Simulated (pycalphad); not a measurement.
All values are pycalphad results on the COST 507 light-alloy database (1999) (1 atm), not direct measurements. These are 1990s assessments: newer ones move some temperatures and phases. Diffusion is slow at the low end, where real alloys seldom reach equilibrium.

Cr-37.29Al (wt.%): equilibrium cooling sequence

```json
[
 {"T (K)": "1740.9", "phases above": "liquid", "phases below": "bcc + liquid"},
 {"T (K)": "1597.0", "phases above": "bcc + liquid", "phases below": "AL8CR5_H + bcc"},
 {"T (K)": "1398.0", "phases above": "AL8CR5_H + bcc", "phases below": "AL8CR5_L + bcc"},
 {"T (K)": "1139.3", "phases above": "AL8CR5_L + bcc", "phases below": "AL8CR5_L + ALCR2"}
]
```

Changes were sought between steps of 75 K, so a narrower field can be missed.

Database names, with the compositions (at.%) that they take in these runs: AL8CR5_H: Al 62 Cr 38; AL8CR5_L: Al 62 Cr 38; ALCR2: Cr 67 Al 33.
